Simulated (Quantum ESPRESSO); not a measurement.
# S on fcc sites of Co(0001), stepped through the coverage, part 2 of 10

Wanted: a table for S on fcc sites of Co(0001) against the coverage, and what can be fitted to it.

Quantum ESPRESSO 7.5; plane-wave DFT, PBE, GBRV ultrasoft pseudopotentials.

So far. Step 2 (Variable-cell relaxation of the reference):  The last row is no step: it is a fresh SCF in the final cell with a new plane-wave basis, +2 meV from the row before. The relaxed cell has a = 2.491, c = 4.032 Å (conventional setting).

### Step 3. Self-consistent run of the reference

A bulk run at that cell gives the reference energy and levels.

Contents of ref.bulk.in:

```
&control
  prefix = 'ref.bulk'
  outdir = './out'
  pseudo_dir = './pseudo'
  calculation = 'scf'
  tprnfor = .true.
/
&system
  ibrav = 0
  nat = 2
  ntyp = 1
  ecutwfc = 40
  ecutrho = 200
  occupations = 'smearing'
  smearing = 'mv'
  degauss = 0.02
  nspin = 2
  starting_magnetization(1) = 0.28
/
&electrons
  conv_thr = 1e-09
  mixing_beta = 0.4
  electron_maxstep = 120
/
ATOMIC_SPECIES
  Co  58.9332  co_pbe_v1.2.uspp.F.UPF
CELL_PARAMETERS angstrom
  2.49074843300000 0.00000000000000 0.00000000000000
  -1.24537421600000 2.15705141700000 0.00000000000000
  0.00000000000000 0.00000000000000 4.03227124900000
ATOMIC_POSITIONS crystal
  Co  0.333333333300 0.666666666700 0.250000000000
  Co  0.666666666700 0.333333333300 0.750000000000
K_POINTS automatic
  19 19 10 0 0 0
```

Started as:

```sh
OMP_NUM_THREADS=1 mpirun -n 16 pw.x -nk 16 -in ref.bulk.in > ref.bulk.out
```

What it wrote:

```text
[banner, memory and clock lines left out]
Program PWSCF v.7.5 starts
[citation notice left out]

[...]
Message from routine setup:
[...]
bravais-lattice index     =            0
     lattice parameter (alat)  =       4.7068  a.u.
     unit-cell volume          =     146.1964 (a.u.)^3
     number of atoms/cell      =            2
     number of atomic types    =            1
     number of electrons       =        34.00
     number of Kohn-Sham states=           21
     kinetic-energy cutoff     =      40.0000  Ry
     charge density cutoff     =     200.0000  Ry
     scf convergence threshold =      1.0E-09
     mixing beta               =       0.4000
     number of iterations used =            8  plain     mixing
     Exchange-correlation= SLA  PW   PBE  PBE
                           (   1   4   3   4   0   0   0)

[...]
PseudoPot. # 1 for Co read from file:
     ./pseudo/co_pbe_v1.2.uspp.F.UPF
     Pseudo is Ultrasoft + core correction, Zval = 17.0
     Generated by new atomic code, or converted to UPF format
     Using radial grid of  863 points,  6 beta functions with:
                l(1) =   0
                l(2) =   0
                l(3) =   1
                l(4) =   1
                l(5) =   2
                l(6) =   2
     Q(r) pseudized with  8 coefficients,  rinner =    1.200   1.200   1.200
                                                       1.200   1.200

     atomic species   valence    mass     pseudopotential
     Co               17.00    58.93320     Co( 1.00)

     Starting magnetic structure
     atomic species   magnetization
     Co              0.280

     24 Sym. Ops., with inversion, found (12 have fractional translation)

[...]
number of k points=   240  Marzari-Vanderbilt smearing, width (Ry)=  0.0200

     Number of k-points >= 100: set verbosity='high' to print them.

     Dense  grid:     6983 G-vectors     FFT dimensions: (  24,  24,  36)

     Smooth grid:     5023 G-vectors     FFT dimensions: (  20,  20,  32)

     Check: negative core charge=   -0.000062
     Generating pointlists ...
     new r_m :   0.4101 (alat units)  1.9304 (a.u.) for type    1

     Initial potential from superposition of free atoms

     starting charge      32.0000, renormalised to      34.0000
     Starting wfcs are   26 randomized atomic wfcs

     per-process dynamical memory:    18.3 Mb

     Self-consistent Calculation

     iteration #  1     ecut=    40.00 Ry     beta= 0.40
     Davidson diagonalization with overlap
     ethr =  1.00E-02,  avg # of iterations =  2.4

     total energy              =    -592.81020783 Ry
     estimated scf accuracy    <      13.56046308 Ry

     total magnetization       =     4.18 Bohr mag/cell
     absolute magnetization    =     4.34 Bohr mag/cell

     iteration #  2     ecut=    40.00 Ry     beta= 0.40
[...]
total energy              =    -596.19575603 Ry
     estimated scf accuracy    <       4.08657011 Ry

     total magnetization       =     3.12 Bohr mag/cell
     absolute magnetization    =     3.47 Bohr mag/cell

     iteration #  3     ecut=    40.00 Ry     beta= 0.40
[...]
total energy              =    -596.95240433 Ry
     estimated scf accuracy    <       0.10231751 Ry

     total magnetization       =     3.94 Bohr mag/cell
     absolute magnetization    =     4.31 Bohr mag/cell

     iteration #  4     ecut=    40.00 Ry     beta= 0.40
[...]
total energy              =    -596.97450640 Ry
     estimated scf accuracy    <       0.02723008 Ry

     total magnetization       =     3.50 Bohr mag/cell
     absolute magnetization    =     3.94 Bohr mag/cell

     iteration #  5     ecut=    40.00 Ry     beta= 0.40
[...]
total energy              =    -596.97604177 Ry
     estimated scf accuracy    <       0.00875632 Ry

     total magnetization       =     3.41 Bohr mag/cell
     absolute magnetization    =     3.84 Bohr mag/cell

     iteration #  6     ecut=    40.00 Ry     beta= 0.40
[...]
total energy              =    -596.97754309 Ry
     estimated scf accuracy    <       0.00044989 Ry

     total magnetization       =     3.32 Bohr mag/cell
     absolute magnetization    =     3.72 Bohr mag/cell

[...]
iteration # 10     ecut=    40.00 Ry     beta= 0.40
[...]
total energy              =    -596.97768838 Ry
     estimated scf accuracy    <       0.00000010 Ry

     total magnetization       =     3.29 Bohr mag/cell
     absolute magnetization    =     3.66 Bohr mag/cell

     iteration # 11     ecut=    40.00 Ry     beta= 0.40
[...]
total energy              =    -596.97768842 Ry
     estimated scf accuracy    <       0.00000001 Ry

     total magnetization       =     3.29 Bohr mag/cell
     absolute magnetization    =     3.66 Bohr mag/cell

     iteration # 12     ecut=    40.00 Ry     beta= 0.40
[...]
total energy              =    -596.97768843 Ry
     estimated scf accuracy    <          5.3E-09 Ry

     total magnetization       =     3.29 Bohr mag/cell
     absolute magnetization    =     3.66 Bohr mag/cell

     iteration # 13     ecut=    40.00 Ry     beta= 0.40
[...]
Magnetic moment per site  (integrated on atomic sphere of radius R)
     atom   1 (R=0.410)  charge= 15.5879  magn=  1.7295
     atom   2 (R=0.410)  charge= 15.5879  magn=  1.7295

[...]
End of self-consistent calculation

     Number of k-points >= 100: set verbosity='high' to print the bands.

     the Fermi energy is    18.5222 ev

!    total energy              =    -596.97768843 Ry
     estimated scf accuracy    <          3.7E-10 Ry
     smearing contrib. (-TS)   =       0.00107245 Ry
     internal energy E=F+TS    =    -596.97876088 Ry

     The total energy is F=E-TS. E is the sum of the following terms:
     one-electron contribution =    -308.79641082 Ry
     hartree contribution      =     176.43422951 Ry
     xc contribution           =     -65.36948760 Ry
     ewald contribution        =    -399.24709198 Ry

     total magnetization       =     3.29 Bohr mag/cell
     absolute magnetization    =     3.66 Bohr mag/cell

     convergence has been achieved in  13 iterations

     Forces acting on atoms (cartesian axes, Ry/au):

     atom    1 type  1   force =     0.00000000    0.00000000    0.00000000
     atom    2 type  1   force =    -0.00000000   -0.00000000    0.00000000

     Total force =     0.000000     Total SCF correction =     0.000000

[...]
```

Wall time 6.2 s (16 MPI ranks of Arm Neoverse V2, shared host); peak memory 0.83 GiB.

This step gave:

* free energy: -8122.2952 eV
* site moments: 1.730, 1.730 μB

### Step 4. Relaxing the ions of the reference

The free molecule gives the reference for adsorption energies.

System of this step: S2 molecule in a box. The cell holds 2 atoms: 2 S. Its edges and angles: a = 11.000 Å, b = 11.500 Å, c = 13.000 Å, α = 90.0°, β = 90.0°, γ = 90.0°. Vacuum lies along a, b and c.

Contents of ref.gas.in:

```
&control
  prefix = 'ref.gas'
  outdir = './out'
  pseudo_dir = './pseudo'
  nstep = 40
  forc_conv_thr = 0.001
  calculation = 'relax'
/
&system
  ibrav = 0
  nat = 2
  ntyp = 1
  ecutwfc = 40
  ecutrho = 200
  occupations = 'smearing'
  smearing = 'gaussian'
  degauss = 0.002
  nspin = 2
  starting_magnetization(1) = 0.5
/
&electrons
  conv_thr = 1e-07
  mixing_beta = 0.4
  electron_maxstep = 120
/
&ions
/
ATOMIC_SPECIES
  S   32.0600  s_pbe_v1.4.uspp.F.UPF
CELL_PARAMETERS angstrom
  11.00000000000000 0.00000000000000 0.00000000000000
  0.00000000000000 11.50000000000000 0.00000000000000
  0.00000000000000 0.00000000000000 13.00000000000000
ATOMIC_POSITIONS crystal
  S   0.500000000000 0.500000000000 0.426538461538
  S   0.500000000000 0.500000000000 0.573461538462
K_POINTS automatic
  1 1 1 0 0 0
```

Started as:

```sh
OMP_NUM_THREADS=1 mpirun -n 16 pw.x -nk 1 -in ref.gas.in > ref.gas.out
```

What it wrote:

```text
[banner, memory and clock lines left out]
Program PWSCF v.7.5 starts

          URL

     Message from routine setup:
     using ibrav=0 with symmetry is DISCOURAGED, use correct ibrav instead

     bravais-lattice index     =            0
     lattice parameter (alat)  =      20.7870  a.u.
     unit-cell volume          =   11097.6361 (a.u.)^3
     number of atoms/cell      =            2
     number of atomic types    =            1
     number of electrons       =        12.00
     number of Kohn-Sham states=           10
     kinetic-energy cutoff     =      40.0000  Ry
     charge density cutoff     =     200.0000  Ry
     scf convergence threshold =      1.0E-07
     mixing beta               =       0.4000
     number of iterations used =            8  plain     mixing
     energy convergence thresh.=      1.0E-04
     force convergence thresh. =      1.0E-03
     Exchange-correlation=  SLA  PW   PBX  PBC
                           (   1   4   3   4   0   0   0)
     nstep                     =           40

     celldm(1)=  20.786987  celldm(2)=   0.000000  celldm(3)=   0.000000
     celldm(4)=   0.000000  celldm(5)=   0.000000  celldm(6)=   0.000000

     crystal axes: (cart. coord. in units of alat)
               a(1) = (   1.000000   0.000000   0.000000 )
               a(2) = (   0.000000   1.045455   0.000000 )
               a(3) = (   0.000000   0.000000   1.181818 )

     reciprocal axes: (cart. coord. in units 2 pi/alat)
               b(1) = (  1.000000  0.000000  0.000000 )
               b(2) = (  0.000000  0.956522  0.000000 )
               b(3) = (  0.000000  0.000000  0.846154 )

     PseudoPot. # 1 for S  read from file:
     ./pseudo/s_pbe_v1.4.uspp.F.UPF
     Pseudo is Ultrasoft + core correction, Zval =  6.0
     Generated by new atomic code, or converted to UPF format
     Using radial grid of  907 points,  6 beta functions with:
                l(1) =   0
                l(2) =   0
                l(3) =   1
                l(4) =   1
                l(5) =   2
                l(6) =   2
     Q(r) pseudized with  8 coefficients,  rinner =    1.300   1.300   1.300
                                                       1.300   1.300

     atomic species   valence    mass     pseudopotential
     S                 6.00    32.06000     S ( 1.00)

     Starting magnetic structure
     atomic species   magnetization
     S               0.500

      8 Sym. Ops., with inversion, found

   Cartesian axes

     site n.     atom                  positions (alat units)
         1        S      tau(   1) = (   0.5000000   0.5227273   0.5040909  )
         2        S      tau(   2) = (   0.5000000   0.5227273   0.6777273  )

     number of k points=     1  Gaussian smearing, width (Ry)=  0.0020
                       cart. coord. in units 2pi/alat
        k(    1) = (   0.0000000   0.0000000   0.0000000), wk =   1.0000000

     Dense  grid:   530123 G-vectors     FFT dimensions: (  96, 100, 120)

     Smooth grid:   379275 G-vectors     FFT dimensions: (  90,  90, 100)

     Generating pointlists ...
     new r_m :   0.0716 (alat units)  1.4889 (a.u.) for type    1

     Initial potential from superposition of free atoms

     starting charge      11.9999, renormalised to      12.0000

     negative rho (up, down):  1.545E-04 5.151E-05
     Starting wfcs are    8 randomized atomic wfcs +    2 random wfcs

     per-process dynamical memory:    31.0 Mb

     Self-consistent Calculation

     iteration #  1     ecut=    40.00 Ry     beta= 0.40
     Davidson diagonalization with overlap
     ethr =  1.00E-02,  avg # of iterations =  7.0

     Threshold (ethr) on eigenvalues was too large:
     Diagonalizing with lowered threshold

     Davidson diagonalization with overlap
     ethr =  4.88E-04,  avg # of iterations =  2.0

     negative rho (up, down):  4.977E-05 5.071E-06

     total energy              =     -48.04857706 Ry
     estimated scf accuracy    <       0.06029068 Ry

     total magnetization       =     2.00 Bohr mag/cell
     absolute magnetization    =     2.04 Bohr mag/cell

     iteration #  2     ecut=    40.00 Ry     beta= 0.40
     Davidson diagonalization with overlap
     ethr =  5.02E-04,  avg # of iterations =  1.5

     negative rho (up, down):  2.869E-05 2.252E-05

     total energy              =     -48.10587088 Ry
     estimated scf accuracy    <       0.01831955 Ry

     total magnetization       =     2.00 Bohr mag/cell
     absolute magnetization    =     2.03 Bohr mag/cell

     iteration #  3     ecut=    40.00 Ry     beta= 0.40
     Davidson diagonalization with overlap
     ethr =  1.53E-04,  avg # of iterations =  3.5

     negative rho (up, down):  4.655E-05 4.101E-05

     total energy              =     -48.11277667 Ry
     estimated scf accuracy    <       0.00208806 Ry

     total magnetization       =     2.00 Bohr mag/cell
     absolute magnetization    =     2.04 Bohr mag/cell

     iteration #  4     ecut=    40.00 Ry     beta= 0.40
     Davidson diagonalization with overlap
     ethr =  1.74E-05,  avg # of iterations =  7.0

     negative rho (up, down):  5.953E-05 5.294E-05

     total energy              =     -48.11358210 Ry
     estimated scf accuracy    <       0.00029106 Ry

     total magnetization       =     2.00 Bohr mag/cell
     absolute magnetization    =     2.06 Bohr mag/cell

     iteration #  5     ecut=    40.00 Ry     beta= 0.40
     Davidson diagonalization with overlap
     ethr =  2.43E-06,  avg # of iterations =  8.0

     negative rho (up, down):  6.900E-05 6.209E-05

     total energy              =     -48.11372963 Ry
     estimated scf accuracy    <       0.00001707 Ry

     total magnetization       =     2.00 Bohr mag/cell
     absolute magnetization    =     2.06 Bohr mag/cell

     iteration #  6     ecut=    40.00 Ry     beta= 0.40
     Davidson diagonalization with overlap
     ethr =  1.42E-07,  avg # of iterations =  4.5

     negative rho (up, down):  7.584E-05 6.664E-05

     total energy              =     -48.11375513 Ry
     estimated scf accuracy    <       0.00001622 Ry

     total magnetization       =     2.00 Bohr mag/cell
     absolute magnetization    =     2.07 Bohr mag/cell

     iteration #  7     ecut=    40.00 Ry     beta= 0.40
     Davidson diagonalization with overlap
     ethr =  1.35E-07,  avg # of iterations =  2.5

     negative rho (up, down):  8.003E-05 6.978E-05

     total energy              =     -48.11376463 Ry
     estimated scf accuracy    <       0.00000641 Ry

     total magnetization       =     2.00 Bohr mag/cell
     absolute magnetization    =     2.07 Bohr mag/cell

     iteration #  8     ecut=    40.00 Ry     beta= 0.40
     Davidson diagonalization with overlap
     ethr =  5.34E-08,  avg # of iterations =  2.0

     negative rho (up, down):  8.295E-05 7.132E-05

     total energy              =     -48.11376501 Ry
     estimated scf accuracy    <       0.00000122 Ry

     total magnetization       =     2.00 Bohr mag/cell
     absolute magnetization    =     2.07 Bohr mag/cell

     iteration #  9     ecut=    40.00 Ry     beta= 0.40
     Davidson diagonalization with overlap
     ethr =  1.01E-08,  avg # of iterations =  2.5

     negative rho (up, down):  8.737E-05 7.366E-05

     Magnetic moment per site  (integrated on atomic sphere of radius R)
     atom   1 (R=0.072)  charge=  2.5654  magn=  0.4022
     atom   2 (R=0.072)  charge=  2.5654  magn=  0.4022

     End of self-consistent calculation

 ------ SPIN UP ------------

          k = 0.0000 0.0000 0.0000 ( 47391 PWs)   bands (ev):

   -20.6709 -15.4984  -9.6768  -8.9067  -8.9066  -5.5892  -5.5891  -1.1749
    -0.4206   0.4788

 ------ SPIN DOWN ----------

          k = 0.0000 0.0000 0.0000 ( 47391 PWs)   bands (ev):

   -20.0728 -14.3533  -9.1178  -7.9707  -7.9706  -4.2729  -4.2728  -0.7278
    -0.2752   0.5521

     the Fermi energy is    -4.6176 ev

!    total energy              =     -48.11376548 Ry
     estimated scf accuracy    <       0.00000003 Ry
     smearing contrib. (-TS)   =      -0.00000000 Ry
     internal energy E=F+TS    =     -48.11376548 Ry

     The total energy is F=E-TS. E is the sum of the following terms:
     one-electron contribution =     -68.78295529 Ry
     hartree contribution      =      35.45513798 Ry
     xc contribution           =     -16.66577634 Ry
     ewald contribution        =       1.87982817 Ry

     total magnetization       =     2.00 Bohr mag/cell
     absolute magnetization    =     2.07 Bohr mag/cell

     convergence has been achieved in   9 iterations

     negative rho (up, down):  8.737E-05 7.366E-05

     Forces acting on atoms (cartesian axes, Ry/au):

     atom    1 type  1   force =     0.00000000    0.00000000    0.00210345
     atom    2 type  1   force =     0.00000000    0.00000000   -0.00210345

     Total force =     0.002975     Total SCF correction =     0.000328
     SCF correction compared to forces is large: reduce conv_thr to get better values

     BFGS Geometry Optimization
     Energy error            =      8.8E-06 Ry
     Gradient error          =      2.1E-03 Ry/Bohr

     number of scf cycles    =   1
     number of bfgs steps    =   0

     energy             new  =     -48.1137654816 Ry

     new trust radius        =       0.0021034515 bohr
     new conv_thr            =       0.0000001000 Ry

ATOMIC_POSITIONS (crystal)
S                0.5000000000        0.5000000000        0.4266240845
S                0.5000000000        0.5000000000        0.5733759155

     XML data file
     NEW-OLD atomic charge density approx. for the potential

     negative rho (up, down):  7.916E-05 7.988E-05
     Generating pointlists ...

     per-process dynamical memory:    37.4 Mb

     Self-consistent Calculation

     iteration #  1     ecut=    40.00 Ry     beta= 0.40
     Davidson diagonalization with overlap
     ethr =  1.00E-06,  avg # of iterations =  2.0

     Threshold (ethr) on eigenvalues was too large:
     Diagonalizing with lowered threshold

     Davidson diagonalization with overlap
     ethr =  5.87E-09,  avg # of iterations =  5.0

     negative rho (up, down):  8.304E-05 7.783E-05

     total energy              =     -48.11376837 Ry
     estimated scf accuracy    <       0.00000104 Ry

     total magnetization       =     2.00 Bohr mag/cell
     absolute magnetization    =     2.07 Bohr mag/cell

     iteration #  2     ecut=    40.00 Ry     beta= 0.40
     Davidson diagonalization with overlap
     ethr =  8.67E-09,  avg # of iterations =  2.0

     negative rho (up, down):  8.504E-05 7.589E-05

     total energy              =     -48.11376846 Ry
     estimated scf accuracy    <       0.00000011 Ry

     total magnetization       =     2.00 Bohr mag/cell
     absolute magnetization    =     2.07 Bohr mag/cell

     iteration #  3     ecut=    40.00 Ry     beta= 0.40
     Davidson diagonalization with overlap
     ethr =  9.56E-10,  avg # of iterations =  2.0

     negative rho (up, down):  8.735E-05 7.372E-05

     Magnetic moment per site  (integrated on atomic sphere of radius R)
     atom   1 (R=0.072)  charge=  2.5664  magn=  0.4022
     atom   2 (R=0.072)  charge=  2.5664  magn=  0.4022

     End of self-consistent calculation

 ------ SPIN UP ------------

          k = 0.0000 0.0000 0.0000 ( 47391 PWs)   bands (ev):

   -20.6854 -15.4921  -9.6791  -8.9135  -8.9135  -5.5837  -5.5837  -1.1604
    -0.4209   0.4776

 ------ SPIN DOWN ----------

          k = 0.0000 0.0000 0.0000 ( 47391 PWs)   bands (ev):

   -20.0891 -14.3464  -9.1186  -7.9789  -7.9789  -4.2669  -4.2668  -0.7144
    -0.2759   0.5508

     the Fermi energy is    -4.6222 ev

!    total energy              =     -48.11376847 Ry
     estimated scf accuracy    <       0.00000001 Ry
     smearing contrib. (-TS)   =      -0.00000000 Ry
     internal energy E=F+TS    =     -48.11376847 Ry

     The total energy is F=E-TS. E is the sum of the following terms:
     one-electron contribution =     -68.82505438 Ry
     hartree contribution      =      35.47630671 Ry
     xc contribution           =     -16.66786080 Ry
     ewald contribution        =       1.90284000 Ry

     total magnetization       =     2.00 Bohr mag/cell
     absolute magnetization    =     2.07 Bohr mag/cell

     convergence has been achieved in   3 iterations

     negative rho (up, down):  8.735E-05 7.372E-05

     Forces acting on atoms (cartesian axes, Ry/au):

     atom    1 type  1   force =     0.00000000    0.00000000   -0.00051769
     atom    2 type  1   force =     0.00000000    0.00000000    0.00051769

     Total force =     0.000732     Total SCF correction =     0.000128
     SCF correction compared to forces is large: reduce conv_thr to get better values
     Energy error            =      3.0E-06 Ry
     Gradient error          =      5.2E-04 Ry/Bohr

     bfgs converged in   2 scf cycles and   1 bfgs steps
     (criteria: energy <  1.0E-04 Ry, force <  1.0E-03 Ry/Bohr)

     End of BFGS Geometry Optimization

     Final energy             =     -48.1137684731 Ry

     File ./out/ref.gas.bfgs deleted, as requested
Begin final coordinates

ATOMIC_POSITIONS (crystal)
S                0.5000000000        0.5000000000        0.4266240845
S                0.5000000000        0.5000000000        0.5733759155
End final coordinates

     XML data file, charge density, pseudopotentials, collected wavefunctions

                                        0.00s GPU  (     133 calls)
```

Run time: 8.6 s. Hardware: 16 MPI ranks; peak memory 2.8 GiB.

(Part 2 of 10 ends here.)

[Logs are printed without paths, hosts, clocks, repeated set-up lines and the standing remarks that a program may print on its own settings, such as how far it seeks lower states.]

[Hosts, paths, dates, database ids (printed as entryN), source tags and the programs' standing remarks are cut or masked in the printed files.]

[Maps of the electrostatic potential energy from the unnamed code leave out the sawtooth potential of an applied field or a dipole correction, so their vacuum need not be flat; planar profiles and work functions include it.]
